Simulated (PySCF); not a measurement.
diethyl selenide (C4H10Se), singlet, geometry from GFN2-xTB, with bond 13-5 at 1.6 times its length; TPSS/6-31G run with PySCF.

Here is a job for PySCF.
```python
from pyscf import gto, scf, dft

mol = gto.Mole()
mol.atom = '''
    C     2.628920    0.239951   -0.514784
    C     1.164019    0.578068   -0.707328
    Se    0.028790   -0.458530    0.540230
    C    -1.646611    0.555518    0.290448
    C    -2.271901    0.360809   -1.076266
    H     2.944126    0.470556    0.501081
    H     2.803606   -0.819277   -0.695434
    H     3.238174    0.816368   -1.209017
    H     0.969307    1.632172   -0.500315
    H     0.839215    0.340762   -1.721815
    H    -1.409875    1.604561    0.479191
    H    -2.309376    0.195954    1.079082
    H    -2.586516   -1.325880   -1.368982
    H    -1.617887    0.732459   -1.862158
    H    -3.214180    0.903747   -1.131634
'''
mol.basis = '6-31g'
mol.charge = 0
mol.spin = 0
mol.verbose = 4
mol.build()

mf = dft.RKS(mol)
mf.xc = 'tpss'
mf.init_guess = '1e'
mf.kernel()
```

Output, abridged:

```
PySCF version 2.14.0

[INPUT] verbose = 4
[INPUT] num. atoms = 15
[INPUT] num. electrons = 68
[INPUT] charge = 0
[INPUT] spin (= nelec alpha-beta = 2S) = 0
[INPUT] symmetry False subgroup None
[INPUT] Mole.unit = angstrom
[INPUT] Symbol           X                Y                Z      unit          X                Y                Z       unit  Magmom
[...]
nuclear repulsion = 354.663104734071
number of shells = 51
number of NR pGTOs = 218
number of NR cGTOs = 83
basis = 6-31g
ecp = {}

******** <class 'pyscf.dft.rks.RKS'> ********
method = RKS
initial guess = 1e
damping factor = 0
level_shift factor = 0
DIIS = <class 'pyscf.scf.diis.CDIIS'>
diis_start_cycle = 1
diis_space = 8
diis_damp = 0
SCF conv_tol = 1e-09
SCF conv_tol_grad = None
SCF max_cycles = 50
direct_scf = True
direct_scf_tol = 1e-13
XC library pyscf.dft.libxc version 7.1.2
    S. Lehtola, C. Steigemann, M. J. T. Oliveira, and M. A. L. Marques,  SoftwareX 7, 1–5 (2018)
XC functionals = tpss
    J. Tao, J. P. Perdew, V. N. Staroverov, and G. E. Scuseria,  Phys. Rev. Lett. 91, 146401 (2003)
    J. P. Perdew, J. Tao, V. N. Staroverov, and G. E. Scuseria,  J. Chem. Phys. 120, 6898 (2004)
    J. Tao, J. P. Perdew, V. N. Staroverov, and G. E. Scuseria,  Phys. Rev. Lett. 91, 146401 (2003)
    J. P. Perdew, J. Tao, V. N. Staroverov, and G. E. Scuseria,  J. Chem. Phys. 120, 6898 (2004)
radial grids:
    Treutler-Ahlrichs [JCP 102, 346 (1995); DOI:10.1063/1.469408] (M4) radial grids

becke partition: Becke, JCP 88, 2547 (1988); DOI:10.1063/1.454033
pruning grids: <function nwchem_prune>
grids dens level: 3
symmetrized grids: False
atomic radii adjust function: <function treutler_atomic_radii_adjust>
small_rho_cutoff = 0
Set gradient conv threshold to 3.16228e-05
Initial guess from hcore.
[...]
tot grids = 174976
init E= -2437.58874258623
[...]
cycle= 1 E= -2147.93629610418  delta_E=  290  |g|= 11.6  |ddm|= 97.2
[...]
cycle= 2 E= -2429.01853790113  delta_E= -281  |g|= 4.92  |ddm|=  101
[...]
cycle= 3 E= -2248.86813178658  delta_E=  180  |g|= 13.3  |ddm|= 62.8
[...]
cycle= 4 E= -2411.67524430043  delta_E= -163  |g|= 13.6  |ddm|= 46.9
[...]
cycle= 5 E= -2414.64715200942  delta_E= -2.97  |g|=   13  |ddm|= 3.06
[...]
cycle= 6 E= -2414.87553594309  delta_E= -0.228  |g|= 12.5  |ddm|= 4.84
[...]
cycle= 7 E= -2419.10838670544  delta_E= -4.23  |g|= 12.4  |ddm|= 5.66
[...]
cycle= 8 E= -2421.7744719473  delta_E= -2.67  |g|= 12.1  |ddm|= 3.46
[...]
[...]
[...]
cycle= 19 E= -2412.73407951768  delta_E= -13.8  |g|= 13.7  |ddm|= 19.8
[...]
cycle= 20 E= -2422.41465017884  delta_E= -9.68  |g|= 5.76  |ddm|=   35
[...]
cycle= 21 E= -2401.82649151566  delta_E= 20.6  |g|= 12.5  |ddm|= 41.5
[...]
cycle= 22 E= -2408.18223530769  delta_E= -6.36  |g|= 12.1  |ddm|= 17.3
[...]
cycle= 23 E= -2400.72781740078  delta_E= 7.45  |g|= 12.6  |ddm|= 14.7
[...]
cycle= 24 E= -2400.98000032829  delta_E= -0.252  |g|= 12.7  |ddm|= 7.39
[...]
cycle= 25 E= -2400.16171246884  delta_E= 0.818  |g|= 13.1  |ddm|= 1.34
[...]
cycle= 26 E= -2398.12035079231  delta_E= 2.04  |g|= 13.7  |ddm|= 5.06
[...]
cycle= 27 E= -2397.9134832697  delta_E= 0.207  |g|= 13.7  |ddm|= 0.537
[...]
cycle= 28 E= -2400.92822238834  delta_E= -3.01  |g|=   13  |ddm|= 4.71
[...]
cycle= 29 E= -2422.41787445806  delta_E= -21.5  |g|= 5.85  |ddm|= 38.6
[...]
cycle= 30 E= -2409.67923265891  delta_E= 12.7  |g|= 11.7  |ddm|=   37
[...]
cycle= 31 E= -2409.86898514221  delta_E= -0.19  |g|= 11.8  |ddm|= 11.4
[...]
cycle= 32 E= -2409.69284093897  delta_E= 0.176  |g|= 11.8  |ddm|= 1.21
[...]
cycle= 33 E= -2407.92467873193  delta_E= 1.77  |g|=   12  |ddm|=    3
[...]
cycle= 34 E= -2402.80941937452  delta_E= 5.12  |g|= 12.1  |ddm|= 17.2
[...]
cycle= 35 E= -2398.46592050491  delta_E= 4.34  |g|= 13.3  |ddm|= 7.86
[...]
cycle= 36 E= -2395.419923262  delta_E= 3.05  |g|= 14.7  |ddm|= 5.05
[...]
cycle= 37 E= -2396.29736707412  delta_E= -0.877  |g|= 14.5  |ddm|= 3.72
[...]
cycle= 38 E= -2422.37106311413  delta_E= -26.1  |g|= 5.89  |ddm|= 40.7
[...]
cycle= 39 E= -2399.76251546223  delta_E= 22.6  |g|= 13.6  |ddm|= 41.6
[...]
cycle= 40 E= -2399.3689741894  delta_E= 0.394  |g|= 13.6  |ddm|= 1.92
[...]
cycle= 41 E= -2399.67236737589  delta_E= -0.303  |g|= 13.5  |ddm|= 1.46
[...]
cycle= 42 E= -2404.35449652144  delta_E= -4.68  |g|= 13.7  |ddm|= 16.1
[...]
cycle= 43 E= -2403.11637967207  delta_E= 1.24  |g|= 14.2  |ddm|= 4.56
[...]
cycle= 44 E= -2397.774398608  delta_E= 5.34  |g|= 14.2  |ddm|= 15.2
[...]
cycle= 45 E= -2387.98934699949  delta_E= 9.79  |g|= 15.4  |ddm|= 28.2
[...]
cycle= 46 E= -2227.54408590109  delta_E=  160  |g|= 13.7  |ddm|= 47.6
[...]
cycle= 47 E= -2421.92856335274  delta_E= -194  |g|= 5.46  |ddm|= 75.5
[...]
cycle= 48 E= -2388.85590532378  delta_E= 33.1  |g|= 14.9  |ddm|= 49.6
[...]
cycle= 49 E= -2396.23837092887  delta_E= -7.38  |g|= 14.6  |ddm|= 29.3
[...]
cycle= 50 E= -2388.98585435539  delta_E= 7.25  |g|=   15  |ddm|= 28.7
SCF not converged.
SCF energy = -2388.98585435539
```

Convergence was not reached.
